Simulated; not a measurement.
# What LiHIF (built on the sites of a database entry of LiHF2) distorts into, part 2 of 2

Which phase does LiHIF (built on the sites of a database entry of LiHF2) fall into along its unstable mode, and how much energy does it gain?

DFT PBEsol, scalar-relativistic, plane waves, PAW.

So far, highest frequency on the path or at a solved wavevector (cm⁻¹): step 2 (response at finite wavevector) 3133. Also lowest frequency on the path (cm⁻¹): step 2 -80.1.

The structure was built from a prototype and need not be the compound's stable phase.

## Step 5: Energy along the mode, all amplitudes (two of the runs are shown above)

An imaginary frequency means negative curvature, so the energy should fall and then rise again as anharmonic terms take over.

Numbers from this step:

```
depth at the lowest point sampled  : 17.32 meV/atom
largest atomic shift at that point : 0.6 Å
```

Table of energy from the parent by largest shift of an atom, one sign:

```csv
"largest shift of an atom, one sign (Å)",energy from the parent (meV/atom)
0.000,0
0.040,-0.081
0.080,-0.328
0.140,-1.02
0.220,-2.54
0.320,-5.39
0.450,-10.4
0.600,-17.3
```

Displacement at unit largest shift by atom:

```csv
atom,x (Å),y (Å),z (Å),size
Li1,0.31,-0.21,-0.05,0.38
Li2,-0.29,-0.17,0.10,0.35
Li3,-0.02,0.37,-0.05,0.38
H4,-0.10,-0.57,-0.08,0.59
H5,0.65,0.37,0.17,0.77
H6,-0.55,0.20,-0.08,0.59
F7,-0.13,-0.75,-0.09,0.77
F8,0.85,0.49,0.17,1.00
F9,-0.72,0.26,-0.09,0.77
I10,-0.01,0.01,-0.12,0.12
I11,0.01,0.01,0.24,0.24
I12,0.00,-0.02,-0.12,0.12
```

The lowest of the steps tried is the last one, at 0.6 Å, 17.3 meV/atom below the parent; the bottom of the well need not coincide with a step.

## Step 6: Relaxing from the distorted cell

Starting from the lowest point found, all atoms and the cell are let go, so that strain and other modes of the same symmetry can join in.

input.yaml

```yaml
crystal:
  lattice:
    - [-2.1125765614, -1.2196984836, -5.7916167841]
    - [0.0, -7.3181798786, 2.3215e-06]
    - [-6.3377296843, -3.6590899393, 1.1607e-06]
  atoms:
    - { symbol: Li, position: [0.9856096797, 0.6982481398, 0.6421008323] }
    - { symbol: Li, position: [0.9693623719, 0.3333339336, 0.3706895292] }
    - { symbol: Li, position: [0.9856099603, 0.9684190723, 0.0070145694] }
    - { symbol: H, position: [0.5862650402, 0.7088738572, 0.1474437258] }
    - { symbol: H, position: [0.5605842375, 0.3333341355, 0.7518663749] }
    - { symbol: H, position: [0.5862645521, -0.0422079927, 0.5229830666] }
    - { symbol: F, position: [0.756241734, 0.7221398524, 0.0939165934] }
    - { symbol: F, position: [0.7299046013, 0.3333343876, 0.6758964497] }
    - { symbol: F, position: [0.7562421889, 0.9445277724, 0.4827245749] }
    - { symbol: I, position: [0.2071586414, 0.6652789221, 0.2654741972] }
    - { symbol: I, position: [0.1695980498, 0.333333307, 0.9424675781] }
    - { symbol: I, position: [0.2071592901, 1.0013877206, 0.5974196076] }
kpoints:
  mp_grid: { grid: [4, 4, 4] }
hamiltonian:
  xc: pbesol
scf:
  occupations: { method: fixed }
output:
  forces: true
  stress: true
  eigenvalues: true
relax:
  adjacent_minimum: "off"
  f_tol: 0.002
  max_steps: 120
  cell: { stress_tol: 0.03 }
```

Started as:

```console
$ dft run input.yaml --threads 4 --pin off --max-ram 7168MiB --backend cpu --events-out ev --progress --plain --runs-dir out
```

Numbers of over 12 decimals in the logs are rounded to 6 here.

Output:

```text
[...]
Crystal: 12 atoms, lattice volume = 268.619 Å³
Basis set: ecut = 420 eV, 5263 PW (Γ), exchange–correlation on 90×100×100 points (8 copies of the dense FFT grid, shifted against one another)
Bands: 54, of which v1, the nominal top of the filled ones, is band 42 counted from 1 (41 counted from 0)
Symmetry: 2 space group operations
[...]
k-points: 24 of 64 (time reversal used)
[...]
SCF iter   1: F=—  HF=-25362.192754 eV  |F-HF|=—  |Δ(HF+E_count)|=         —  Δρ=4.54e-3  dr2=3.45e-2  ethr=1.77e-3  ⟨swp⟩=6.0  Hψ=4687  notcnv=0  defer=231
[...]
SCF iter   8: F=-25362.179145 eV  HF=-25362.179145 eV  |F-HF|=3.13e-10  |Δ(HF+E_count)|=   5.59e-8  Δρ=4.10e-6  dr2=3.15e-8  ethr=1.19e-10  ⟨swp⟩=5.7  Hψ=4315  notcnv=0
SCF 1 converged in 8 iterations: F = -25362.179145 eV  dr2 = 3.15e-8
[...]
relax step   1: F+E_penalty+E_count = -25362.17914463 eV  Δ(F+E_penalty+E_count) = +0.000e0 eV  max|allowed force component| = 3.303e-1 eV/Å  Δτ_max = 0.0000 Å  P = -0.198 GPa  Ω = 268.619 Å³  (8 SCF iters, dr2 threshold 1.00e-7 eV, accepted)
Crystal: 12 atoms, lattice volume = 268.395 Å³
Basis set: ecut = 420 eV, 5275 PW (Γ), exchange–correlation on 90×100×100 points (8 copies of the dense FFT grid, shifted against one another)
[...]
iter 1 solved again at ethr=1.21e-3 eV; its pass at ethr=3.10e-3 eV (dr2=1.02e0 eV) is discarded
[...]
SCF iter   8: F=-25362.212987 eV  HF=-25362.212987 eV  |F-HF|=1.94e-7  |Δ(HF+E_count)|=   1.91e-6  Δρ=6.36e-6  dr2=1.15e-7  ethr=1.43e-9  ⟨swp⟩=8.0  Hψ=5187  notcnv=0
SCF 2 converged in 8 iterations: F = -25362.212987 eV  dr2 = 1.15e-7
[...]
relax step   2: F+E_penalty+E_count = -25362.21298713 eV  Δ(F+E_penalty+E_count) = -3.384e-2 eV  max|allowed force component| = 8.333e-1 eV/Å  Δτ_max = 0.1921 Å  P = +0.147 GPa  Ω = 268.395 Å³  energy of the carried Pulay correction = +2.684e-4 eV  (8 SCF iters, dr2 threshold 1.20e-6 eV, accepted)
Crystal: 12 atoms, lattice volume = 262.938 Å³
Basis set: ecut = 420 eV, 5169 PW (Γ), exchange–correlation on 90×100×100 points (8 copies of the dense FFT grid, shifted against one another)
[...]
SCF iter   8: F=-25362.430170 eV  HF=-25362.430170 eV  |F-HF|=6.17e-7  |Δ(HF+E_count)|=   3.38e-7  Δρ=9.87e-6  dr2=2.53e-7  ethr=1.43e-9  ⟨swp⟩=14.8  Hψ=8671  notcnv=0
SCF 3 converged in 8 iterations: F = -25362.430170 eV  dr2 = 2.53e-7
relax step   3: F+E_penalty+E_count = -25362.43017024 eV  Δ(F+E_penalty+E_count) = -2.172e-1 eV  max|allowed force component| = 1.634e-1 eV/Å  Δτ_max = 0.1935 Å  P = +0.179 GPa  Ω = 262.938 Å³  energy of the carried Pulay correction = +6.869e-3 eV  (8 SCF iters, dr2 threshold 1.20e-6 eV, accepted)
[... from here on, the SCF cycles and remarks between the steps are left out ...]
relax step   4: F+E_penalty+E_count = -25362.50249100 eV  Δ(F+E_penalty+E_count) = -7.232e-2 eV  max|allowed force component| = 1.879e-1 eV/Å  Δτ_max = 0.2000 Å  P = +0.011 GPa  Ω = 264.818 Å³  energy of the carried Pulay correction = +4.578e-3 eV  (8 SCF iters, dr2 threshold 1.20e-6 eV, accepted)
relax step   5: F+E_penalty+E_count = -25362.50392525 eV  Δ(F+E_penalty+E_count) = -1.434e-3 eV  max|allowed force component| = 1.098e0 eV/Å  Δτ_max = 0.1940 Å  P = -0.616 GPa  Ω = 266.667 Å³  energy of the carried Pulay correction = +2.343e-3 eV  (8 SCF iters, dr2 threshold 1.20e-6 eV, accepted)
relax step   6: F+E_penalty+E_count = -25362.59841814 eV  Δ(F+E_penalty+E_count) = -9.449e-2 eV  max|allowed force component| = 9.918e-2 eV/Å  Δτ_max = 0.2000 Å  P = +0.144 GPa  Ω = 257.522 Å³  energy of the carried Pulay correction = +1.355e-2 eV  (7 SCF iters, dr2 threshold 1.20e-6 eV, accepted)
relax step   7: F+E_penalty+E_count = -25362.61254386 eV  Δ(F+E_penalty+E_count) = -1.413e-2 eV  max|allowed force component| = 4.693e-2 eV/Å  Δτ_max = 0.1655 Å  P = +0.015 GPa  Ω = 256.963 Å³  energy of the carried Pulay correction = +1.425e-2 eV  (7 SCF iters, dr2 threshold 6.15e-7 eV, accepted)
relax step   8: F+E_penalty+E_count = -25362.61459569 eV  Δ(F+E_penalty+E_count) = -2.052e-3 eV  max|allowed force component| = 8.007e-2 eV/Å  Δτ_max = 0.0630 Å  P = +0.051 GPa  Ω = 256.497 Å³  energy of the carried Pulay correction = +1.484e-2 eV  (7 SCF iters, dr2 threshold 1.38e-7 eV, accepted)
relax step   9: F+E_penalty+E_count = -25362.61369050 eV  Δ(F+E_penalty+E_count) = +9.052e-4 eV  max|allowed force component| = 1.475e-1 eV/Å  Δτ_max = 0.0431 Å  P = -0.100 GPa  Ω = 256.442 Å³  energy of the carried Pulay correction = +1.490e-2 eV  (7 SCF iters, dr2 threshold 4.01e-7 eV, rejected (line search))
relax step  10: F+E_penalty+E_count = -25362.61553835 eV  Δ(F+E_penalty+E_count) = -9.427e-4 eV  max|allowed force component| = 1.533e-2 eV/Å  Δτ_max = 0.0215 Å  P = +0.015 GPa  Ω = 256.902 Å³  energy of the carried Pulay correction = +1.433e-2 eV  (11 SCF iters, accepted)
relax step  11: F+E_penalty+E_count = -25362.61538966 eV  Δ(F+E_penalty+E_count) = +1.487e-4 eV  max|allowed force component| = 1.883e-2 eV/Å  Δτ_max = 0.0200 Å  P = -0.001 GPa  Ω = 257.239 Å³  energy of the carried Pulay correction = +1.391e-2 eV  (7 SCF iters, dr2 threshold 1.47e-8 eV, accepted)
relax step  12: F+E_penalty+E_count = -25362.61459511 eV  Δ(F+E_penalty+E_count) = +7.945e-4 eV  max|allowed force component| = 4.614e-3 eV/Å  Δτ_max = 0.0132 Å  P = -0.004 GPa  Ω = 258.000 Å³  energy of the carried Pulay correction = +1.296e-2 eV  (7 SCF iters, dr2 threshold 2.22e-8 eV, accepted)
relax step  13: F+E_penalty+E_count = -25362.61466676 eV  Δ(F+E_penalty+E_count) = -7.165e-5 eV  max|allowed force component| = 2.510e-3 eV/Å  Δτ_max = 0.0103 Å  P = +0.001 GPa  Ω = 257.999 Å³  energy of the carried Pulay correction = +1.296e-2 eV  (7 SCF iters, dr2 threshold 1.33e-9 eV, accepted)
relax step  14: F+E_penalty+E_count = -25362.61436661 eV  Δ(F+E_penalty+E_count) = +3.001e-4 eV  max|allowed force component| = 2.330e-3 eV/Å  Δτ_max = 0.0093 Å  P = -0.001 GPa  Ω = 258.256 Å³  energy of the carried Pulay correction = +1.264e-2 eV  (8 SCF iters, dr2 threshold 3.94e-10 eV, accepted)
relax step  15: F+E_penalty+E_count = -25362.61423660 eV  Δ(F+E_penalty+E_count) = +1.300e-4 eV  max|allowed force component| = 3.620e-3 eV/Å  Δτ_max = 0.0027 Å  P = +0.001 GPa  Ω = 258.360 Å³  energy of the carried Pulay correction = +1.251e-2 eV  (7 SCF iters, dr2 threshold 3.39e-10 eV, rejected (line search))
relax step  16: F+E_penalty+E_count = -25362.61431667 eV  Δ(F+E_penalty+E_count) = +4.994e-5 eV  max|allowed force component| = 9.445e-4 eV/Å  Δτ_max = 0.0013 Å  P = +0.001 GPa  Ω = 258.298 Å³  energy of the carried Pulay correction = +1.259e-2 eV  (7 SCF iters, accepted)
relax step  17: F+E_penalty+E_count = -25362.62756718 eV  Δ(F+E_penalty+E_count) = -1.325e-2 eV  max|allowed force component| = 6.199e-3 eV/Å  Δτ_max = 0.0000 Å  P = +0.068 GPa  Ω = 258.298 Å³  stress off target by 2.58e-1 GPa  SCF on the basis re-selected at this cell (its energy is not comparable with the rows above)  (9 SCF iters)
relax step  18: F+E_penalty+E_count = -25362.63358411 eV  Δ(F+E_penalty+E_count) = -6.017e-3 eV  max|allowed force component| = 3.020e-2 eV/Å  Δτ_max = 0.0691 Å  P = +0.035 GPa  Ω = 256.383 Å³  energy of the carried Pulay correction = +2.510e-3 eV  (7 SCF iters, dr2 threshold 1.66e-7 eV, accepted)
relax step  19: F+E_penalty+E_count = -25362.63330268 eV  Δ(F+E_penalty+E_count) = +2.814e-4 eV  max|allowed force component| = 4.358e-2 eV/Å  Δτ_max = 0.0182 Å  P = -0.020 GPa  Ω = 257.162 Å³  energy of the carried Pulay correction = +1.438e-3 eV  (7 SCF iters, dr2 threshold 5.70e-8 eV, accepted)
relax step  20: F+E_penalty+E_count = -25362.63305498 eV  Δ(F+E_penalty+E_count) = +2.477e-4 eV  max|allowed force component| = 1.050e-2 eV/Å  Δτ_max = 0.0169 Å  P = +0.001 GPa  Ω = 257.956 Å³  energy of the carried Pulay correction = +3.185e-4 eV  (6 SCF iters, dr2 threshold 1.19e-7 eV, accepted)
relax step  21: F+E_penalty+E_count = -25362.63325658 eV  Δ(F+E_penalty+E_count) = -2.016e-4 eV  max|allowed force component| = 3.391e-3 eV/Å  Δτ_max = 0.0067 Å  P = +0.001 GPa  Ω = 257.849 Å³  energy of the carried Pulay correction = +4.569e-4 eV  (7 SCF iters, dr2 threshold 6.89e-9 eV, accepted)
relax step  22: F+E_penalty+E_count = -25362.63316689 eV  Δ(F+E_penalty+E_count) = +8.969e-5 eV  max|allowed force component| = 1.211e-3 eV/Å  Δτ_max = 0.0028 Å  P = -0.000 GPa  Ω = 257.931 Å³  energy of the carried Pulay correction = +3.604e-4 eV  (7 SCF iters, dr2 threshold 7.19e-10 eV, accepted)
relax step  23: F+E_penalty+E_count = -25362.63397502 eV  Δ(F+E_penalty+E_count) = -8.081e-4 eV  max|allowed force component| = 9.071e-4 eV/Å  Δτ_max = 0.0000 Å  P = +0.004 GPa  Ω = 257.931 Å³  stress off target by 4.97e-2 GPa  SCF on the basis re-selected at this cell (its energy is not comparable with the rows above)  (7 SCF iters)
relax step  24: F+E_penalty+E_count = -25362.63430633 eV  Δ(F+E_penalty+E_count) = -3.313e-4 eV  max|allowed force component| = 1.448e-3 eV/Å  Δτ_max = 0.0052 Å  P = +0.002 GPa  Ω = 257.855 Å³  energy of the carried Pulay correction = +7.920e-5 eV  (7 SCF iters, dr2 threshold 6.19e-9 eV, accepted)
relax step  25: F+E_penalty+E_count = -25362.63437270 eV  Δ(F+E_penalty+E_count) = -6.637e-5 eV  max|allowed force component| = 1.763e-3 eV/Å  Δτ_max = 0.0043 Å  P = -0.000 GPa  Ω = 257.815 Å³  energy of the carried Pulay correction = +1.267e-4 eV  (8 SCF iters, accepted)
relax step  26: F+E_penalty+E_count = -25362.63443229 eV  Δ(F+E_penalty+E_count) = -5.959e-5 eV  max|allowed force component| = 1.351e-3 eV/Å  Δτ_max = 0.0018 Å  P = -0.001 GPa  Ω = 257.772 Å³  energy of the carried Pulay correction = +1.835e-4 eV  (7 SCF iters, accepted)
relax step  27: F+E_penalty+E_count = -25362.63450576 eV  Δ(F+E_penalty+E_count) = -7.347e-5 eV  max|allowed force component| = 1.086e-3 eV/Å  Δτ_max = 0.0021 Å  P = -0.000 GPa  Ω = 257.717 Å³  energy of the carried Pulay correction = +2.545e-4 eV  (7 SCF iters, accepted)
[...]
SCF iter   7: F=-25362.634301 eV  HF=-25362.634301 eV  |F-HF|=1.46e-11  |Δ(HF+E_count)|=  5.97e-10  Δρ=4.16e-8  dr2=8.82e-12  ethr=1.00e-12  ⟨swp⟩=17.3  Hψ=8396  notcnv=0
SCF 28 converged in 7 iterations: F = -25362.634301 eV  dr2 = 8.82e-12
relax step  28: F+E_penalty+E_count = -25362.63430069 eV  Δ(F+E_penalty+E_count) = +2.051e-4 eV  max|allowed force component| = 1.101e-3 eV/Å  Δτ_max = 0.0000 Å  P = -0.002 GPa  Ω = 257.717 Å³  stress off target by 9.18e-3 GPa  SCF on the basis re-selected at this cell (its energy is not comparable with the rows above)  (7 SCF iters)
basis re-selected at this cell: Δ(F+E_penalty+E_count) = +2.051e-4 eV, ΔP = -0.001 GPa vs the last step (what re-selecting the basis moved, of the pressure what is left beyond the Pulay correction that the steps carried, after the strain that the cell walked since its last selection, with what the two solves' SCF thresholds leave and, on support functions, any second-order correction that the steps lacked; it is no m [...]
SCF converged after 7 iterations
Free energy (F): -25362.634301 eV
[...]
Internal energy: -25362.634301 eV  (E = F + TS)
E sigma→0 (E₀):  -25362.634301 eV
Fermi energy:    1.380599 eV
[...]
--- Forces (eV/Å), atoms counted from 1 ---
  atom   1  Li     0.00006997     0.00029941     0.00039300
  atom   2  Li    -0.00014703    -0.00008489    -0.00001972
  atom   3  Li     0.00029428    -0.00008911     0.00039300
  atom   4  H      0.00025625    -0.00034724     0.00019028
  atom   5  H      0.00011589     0.00006691     0.00108429
  atom   6  H     -0.00017260     0.00039554     0.00019028
  atom   7  F     -0.00048094     0.00026234    -0.00030487
  atom   8  F     -0.00008002    -0.00004620    -0.00110112
  atom   9  F     -0.00001328    -0.00054767    -0.00030487
  atom  10  I     -0.00004535     0.00040472    -0.00024153
  atom  11  I     -0.00012450    -0.00007188    -0.00003663
  atom  12  I      0.00032782    -0.00024163    -0.00024153
  max |Σ_I F_I| component: 5.56e-7 eV/Å
--- Stress (GPa, compression-positive) ---
        0.003569       0.004469       0.004823
        0.004469      -0.001591       0.002785
        0.004825       0.002786      -0.007155
  P = ⅓ Tr σ = -0.0017 GPa (-0.017 kbar)
--- Band table (eV; the first three rows and the last of 24) ---
  k-point 0: bands = [... 38 lower, 0.5368, 0.5508, 1.1295, 1.3806, 5.4339, 6.8913, 7.4660, 7.5252, ... 8 higher]
  k-point 1: bands = [... 38 lower, 0.5243, 0.5824, 0.8055, 1.2304, 5.9704, 6.8774, 7.2330, 7.5601, ... 8 higher]
  k-point 2: bands = [... 38 lower, 0.5489, 0.7265, 0.7895, 1.0031, 6.5713, 6.7190, 6.8356, 7.8070, ... 8 higher]
  k-point 23: bands = [... 38 lower, 0.5859, 0.7381, 0.8547, 1.0385, 6.8664, 7.3330, 7.4401, 8.2282, ... 8 higher]
--- Relaxed structure (25 steps of the walk, 23 accepted, 3 SCFs on fresh bases) ---
  F+E_penalty+E_count = -25362.63430069 eV   max|allowed force component| = 1.101e-3 eV/Å   (the final SCF, on the basis selected at the relaxed cell)
  cell:  # Å, volume = 257.7170 Å³
    - [-2.651156, -1.530648, -5.637597]
    - [-0.068387, -7.415428, -0.347482]
    - [-6.524530, -3.766939, -0.694967]
  atoms:
    - { symbol: Li, position: [1.007866, 0.709009, 0.610565] }
    - { symbol: Li, position: [0.974196, 0.333333, 0.368451] }
    - { symbol: Li, position: [1.007866, 0.957658, -0.013759] }
    - { symbol: H, position: [0.602874, 0.744698, 0.164401] }
    - { symbol: H, position: [0.494119, 0.333333, 0.728703] }
    - { symbol: H, position: [0.602874, -0.078031, 0.575765] }
    - { symbol: F, position: [0.753230, 0.766439, 0.156775] }
    - { symbol: F, position: [0.679342, 0.333333, 0.637784] }
    - { symbol: F, position: [0.753230, 0.900228, 0.589880] }
    - { symbol: I, position: [0.274578, 0.661539, 0.200600] }
    - { symbol: I, position: [0.075247, 0.333333, 0.952029] }
    - { symbol: I, position: [0.274578, 1.005128, 0.528806] }
```

The job ended after 4.7 min (4 threads of Arm Neoverse V1, shared host; peak memory 0.8 GiB).

Relaxation path (22 of 28):

```csv
step,energy less that of the first step (eV),largest force component (eV/Å),pressure (GPa),volume (Å³)
1,0.0000,0.3303,-0.20,268.62
2,-0.0338,0.8333,0.15,268.39
4,-0.3233,0.1879,0.01,264.82
5,-0.3248,1.0976,-0.62,266.67
6,-0.4193,0.0992,0.14,257.52
7,-0.4334,0.0469,0.01,256.96
9,-0.4345,0.1475,-0.10,256.44
10,-0.4364,0.0153,0.02,256.90
11,-0.4362,0.0188,0.00,257.24
13,-0.4355,0.0025,0.00,258.00
14,-0.4352,0.0023,0.00,258.26
15,-0.4351,0.0036,0.00,258.36
16,-0.4352,0.0009,0.00,258.30
18,-0.4544,0.0302,0.03,256.38
19,-0.4542,0.0436,-0.02,257.16
20,-0.4539,0.0105,0.00,257.96
22,-0.4540,0.0012,0.00,257.93
23*,-0.4548,0.0009,0.00,257.93
24,-0.4552,0.0014,0.00,257.85
25,-0.4552,0.0018,0.00,257.81
27,-0.4554,0.0011,0.00,257.72
28*,-0.4552,0.0011,0.00,257.72
```

Relaxation steps marked * repeat the geometry before them on a plane-wave basis chosen anew for their cell, so energy and pressure can jump there. Other such steps can lie between the rows shown. Relaxation steps 9, 15 were tried and not accepted.

The run keeps the 2 symmetry operations that it works with, so distortions that break them were not tested.

```csv
cell as run,before,after,change
a (Å),6.284,6.415,+2.1 %
b (Å),7.318,7.424,+1.4 %
c (Å),7.318,7.566,+3.4 %
α (°),60.00,59.37,-1.1 %
β (°),67.16,56.23,-16.3 %
γ (°),78.81,73.54,-6.7 %
volume (Å³/atom),22.38,21.48,-4.1 %
```

The atoms that moved most (Å, as changes of fractional coordinates times the final cell):

```csv
atom,dx,dy,dz,length
F7,-0.405,-0.561,-0.042,0.693
F9,-0.688,-0.071,-0.042,0.693
I11,0.188,0.108,0.525,0.568
H5,0.327,0.189,0.391,0.544
F8,0.383,0.221,0.312,0.541
I10,0.245,0.169,-0.334,0.447
I12,0.269,0.128,-0.334,0.447
H6,-0.386,0.041,-0.118,0.406
```

Final coordinates:

```xyz
12
Lattice="-2.6512 -1.5306 -5.6376 -0.0684 -7.4154 -0.3475 -6.5245 -3.7669 -0.6950" Properties=species:S:1:pos:R:3 pbc="T T T"
Li   -6.7041   -9.1003   -6.3526
Li   -5.0095   -5.3509   -5.8640
Li   -2.6477   -8.5923   -6.0052
H    -2.7219   -7.0643   -3.7718
H    -6.0872   -5.9731   -3.4079
H    -5.3496   -2.5130   -3.7718
F    -3.0722   -7.4270   -4.6217
F    -5.9851   -5.9141   -4.3889
F    -5.9072  -10.0505   -4.9692
I    -2.0820   -6.0815   -1.9172
I    -6.4338   -6.1732   -1.2017
I    -4.2469   -9.8657   -2.2647
```

This step gave:

- pressure: -0.001726 GPa
- gap on the k-mesh: 4.053 eV
- volume per atom: 21.48 Å³

The distorted start has space group Cm; the relaxation ends in Cm.

## Step 7: Outcome

```yaml
unstable_mode_of_the_parent: q = (0, 0.333, -0.333), 76i cm⁻¹
depth_at_the_lowest_point_sampled: 17.3 meV/atom
largest_atomic_shift_at_that_point: 0.6 Å
space_group_reached_within_0p01_a: Cm
energy_gained_over_the_parent_first_relaxation_on_the_mesh_of_the_frozen_mode: 55.2 meV/atom
volume_per_atom_phase_reached: 21.5 Å³
gap_on_the_k_mesh_phase_reached: 4.05 eV
```

In words: Along this mode the structure falls into Cm, 55.2 meV/atom below the parent. At the parent's cell the well is 17.32 meV/atom deep on the steps tried, with its lowest point at a shift of 0.6 Å. That is the last step tried, so the steps alone don't bracket the bottom of the well. Relaxing atoms and cell changes the gain by +37.93 meV/atom against the lowest step (energies at zero smearing). Most of the total comes from this relaxation. The modes of the phase reached were not computed on this path. Of the 2 patterns followed to their end from this parent, this one reaches the lowest energy. Each path keeps the symmetry of its pattern, so a lower phase may lie along a pattern not tried. The program warns that the interpolation holds no quadrupole term, so branches close to Γ can be off in this crystal. Spin-orbit coupling is left out, which can matter for the heavy elements here. The starting cell was built on a prototype and not taken from a measurement, so the phase need not exist.

[Logs are printed without paths, hosts, clocks, repeated set-up lines and the standing remarks that a program may print on its own settings, such as how far it seeks lower states.]

[Hosts, paths, dates, database ids (printed as entryN), source tags and the programs' standing remarks are cut or masked in the printed files.]
